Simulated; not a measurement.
Checking a run of the unnamed code on Mg₆SiB (Amm2, 8 atoms in the cell). The aim is a self-consistent single point with DFT, PBEsol, plane waves, default PAW files made with PBE.

The input file:

Input for the unnamed code:
```yaml
crystal:
  lattice:
    - [3.97571000, 0.00000000, 0.00000000]
    - [0.00000000, 3.89167000, 4.93800500]
    - [0.00000000, -3.89167000, 4.93800500]
  atoms:
    - { symbol: Mg, position_ang: [0.00000000, 1.43758290, 6.21102269] }
    - { symbol: Mg, position_ang: [0.00000000, -1.43758290, 6.21102269] }
    - { symbol: Mg, position_ang: [0.00000000, -0.00000000, 3.66755507] }
    - { symbol: Mg, position_ang: [1.98785500, 2.18486137, 3.78191927] }
    - { symbol: Mg, position_ang: [1.98785500, -2.18486137, 3.78191927] }
    - { symbol: Mg, position_ang: [1.98785500, -0.00000000, 1.38619676] }
    - { symbol: Si, position_ang: [0.00000000, 0.00000000, 9.34764347] }
    - { symbol: B, position_ang: [1.98785500, 0.00000000, 5.11666202] }
basis:
  ecutwfc: 170.0
kpoints:
  mp_grid:
    grid: [5, 3, 3]
    shift: [0.5, 0.5, 0.5]
hamiltonian:
  xc: pbesol
  pseudopotentials:
    kind: paw
scf:
  occupations:
    method: gaussian
    width: 0.2
output:
  forces: true
  eigenvalues: true
  stress: true
```

Log, with long lists cut:

```
WARN basis.ecutwfc = 170 eV is below the records' recommended cutoff, and the density's cutoff is lower with it unless basis.ecutrho_ratio is high enough to …
   [... lines left out ...]
Bands: 42, of which v1, the nominal top of the filled ones, is band 34 counted from 1 (33 counted from 0)
Symmetry: 4 space group operations
Space group: Amm2 (ITA 38), of the structure as read, at distance tolerance 5.3e-5 Å
k-points: 12 of 45 (time reversal used)
PAW frozen core: Mg, regenerated for the run's functional, and the local potential with it
PAW frozen core: Si, regenerated for the run's functional, and the local potential with it
PAW frozen core: B, regenerated for the run's functional, and the local potential with it
Initial density: superposition of atomic densities (neutral atoms: chi_scale 0, normalization atom), corrected by the library's trained network
Initial wavefunctions: pseudopotential atomic-orbital guess
Eigensolver: davidson
Functional: x = pbesol(κ = 0.804, μ = 0.12345679012345678), c = pbesol(β = 0.046)
SCF iter   1: F=—  HF=-12207.888193 eV  |F-HF|=—  |Δ(HF+E_count)|=         —  Δρ=5.68e-2  dr2=1.44e0  ethr=1.77e-3  ⟨swp⟩=7.6  Hψ=2079  notcnv=0
all-band conjugate gradients solve this SCF's bands
preconditioner: auto → Kerker (q_TF=auto, 2.378 Å⁻¹)
SCF iter   2: F=—  HF=-12205.855014 eV  |F-HF|=—  |Δ(HF+E_count)|=    2.03e0  Δρ=2.17e-2  dr2=2.06e-1  ethr=1.77e-3  ⟨swp⟩=2.0  Hψ=1077  notcnv=0  defer=27
   [... lines left out ...]
SCF iter   6: F=—  HF=-12205.617516 eV  |F-HF|=—  |Δ(HF+E_count)|=   2.84e-3  Δρ=3.54e-5  dr2=4.30e-6  ethr=9.59e-8  ⟨swp⟩=2.1  Hψ=790  notcnv=0  defer=27
SCF iter   7: F=—  HF=-12205.617516 eV  |F-HF|=—  |Δ(HF+E_count)|=   7.70e-7  Δρ=1.18e-5  dr2=6.06e-7  ethr=6.41e-9  ⟨swp⟩=2.0  Hψ=547  notcnv=0  defer=27
SCF iter   8: F=-12205.617515 eV  HF=-12205.617515 eV  |F-HF|=2.06e-8  |Δ(HF+E_count)|=   1.64e-7  Δρ=2.91e-6  dr2=3.05e-8  ethr=1.49e-10  ⟨swp⟩=8.6  Hψ=1838  notcnv=0
SCF 1 converged in 8 iterations: F = -12205.617515 eV  dr2 = 3.05e-8
Free energy (F): -12205.617515 eV
Internal energy: -12205.552055 eV  (E = F + TS)
E sigma→0 (E₀):  -12205.584785 eV
Entropy (-TS):   -0.065460 eV (-8.183 meV/atom)
Fermi energy:    6.324945 eV
--- Forces (eV/Å), atoms counted from 1 ---
  atom   1  Mg     0.00000000     0.21099566    -0.05728753
  atom   2  Mg     0.00000000    -0.21099566    -0.05728753
  atom   3  Mg     0.00000000     0.00000000    -0.03764143
  atom   4  Mg     0.00000000     0.10146310     0.06343712
  atom   5  Mg     0.00000000    -0.10146310     0.06343712
  atom   6  Mg     0.00000000     0.00000000    -0.12924712
  atom   7  Si     0.00000000     0.00000000     0.14397428
  atom   8  B      0.00000000     0.00000000     0.01007984
--- Stress (GPa, compression-positive) ---
       -0.521279       0.000000       0.000000
        0.000000      -0.072079       0.000000
        0.000000       0.000000      -3.491909
  P = ⅓ Tr σ = -1.3618 GPa (-13.618 kbar)
  The stress holds the Pulay correction. Without it, at fixed plane waves, as pw.x and ABINIT print it: P = -198.9406 GPa
```

Q: Can these results be used? Check the input.

A: The run is not sound. The fault is a basis or grid far too coarse for these potentials. Far below the cutoff that the potentials were made for, the basis cannot represent the orbitals near the nuclei, and energies, forces and above all the stress go wrong. To fix it, restore the cutoff that the potentials need and check convergence. The run converged in 8 iterations without an error; against the sound input the free energy rises by 4.92 eV/atom, the pressure goes from -1.01 to -1.36 GPa and the largest force goes from 0.148 to 0.219 eV/Å. At a fixed set of plane waves, without the program's Pulay estimate, the pressure is -198.94 GPa against -1.03 GPa.

An input that runs soundly differs in these lines (not the only fix; some lines may just follow from the change or write a value another way):
```diff
-basis:
-  ecutwfc: 170.0
```

With that input, the run converged in 7 iterations: free energy E − TS (on the zero of these files) -12244.9988 eV; Fermi level (on the code's own zero) 6.31 eV; pressure -1.01 GPa; largest force (vector length) 0.148 eV/Å (DFT, PBEsol, plane waves, default PAW files made with PBE).

On the sound input: the starting cell comes from a database of computed structures (which also holds hypothetical and non-ambient phases and stackings), without a prior relaxation at this level. The unnamed code's pressure includes its estimate of the finite-basis (Pulay) stress. Without a gap this mesh is coarse (it stands for a supercell whose shortest vector is 19 Å).
